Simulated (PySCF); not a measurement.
Gas-phase reaction: SiCl₃ + 2 ClF → SiCl₂F₂ + 3 Cl

Method: PySCF energies plus ideal-gas RRHO corrections (1 bar). † marks an energy on the PBE0/def2-TZVP geometry and frequencies. MP2 freezes the core. Open shells (unrestricted): SiCl₃ (multiplicity 2), Cl (multiplicity 2); the rest are closed-shell singlets. Spin-orbit splitting is ignored; it lowers the true energy and changes the entropy of Cl. MP2 isn't extrapolated to the basis-set limit.

HF/def2-TZVP† gives ΔH°(298 K) = -574 kJ.

Question: What do MP2/def2-SVP†, LDA/def2-TZVP†, PBE/def2-TZVP† give?

Answer: MP2/def2-SVP†: -402 kJ; LDA/def2-TZVP†: -153 kJ; PBE/def2-TZVP†: -223 kJ. For scale, ΔH°(298 K) is -574 kJ at this level, -307 kJ at ωB97M-V/def2-TZVP†, and runs from -597 to -131 kJ over the 20 levels computed.
